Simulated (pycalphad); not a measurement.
## Effect of Zn content in Mg-Zn-Cu

Computed with pycalphad from the COST 507 light-alloy database (1999), at 1 atm. These are 1990s assessments: newer ones move some temperatures and phases. Phase fractions are per mole of atoms.

| alloy | liquidus (K) | first solid | solidus (K) | phases at 490 K |
|---|---|---|---|---|
| Mg-3.22Zn-6.11Cu (at.%) | 844 | HCP_A3 | 713 | HCP_A3 0.81, CUMG2 0.10, LAVES_C15 0.09 |
| Mg-4.29Zn-6.11Cu (at.%) | 835 | HCP_A3 | 713 | HCP_A3 0.81, LAVES_C15 0.12, CUMG2 0.07 |
| Mg-8.58Zn-6.11Cu (at.%) | 797 | HCP_A3 | 721 | HCP_A3 0.78, LAVES_C15 0.22 |
| Mg-12.87Zn-6.11Cu (at.%) | 756 | HCP_A3 | 693 | HCP_A3 0.72, LAVES_C15 0.28 |

Database names, with the compositions (at.%) that they take in these runs: CUMG2: Mg 67 Cu 33; LAVES_C15: Zn 32-45 Mg 33 Cu 22-34. HCP_A3 is hcp.
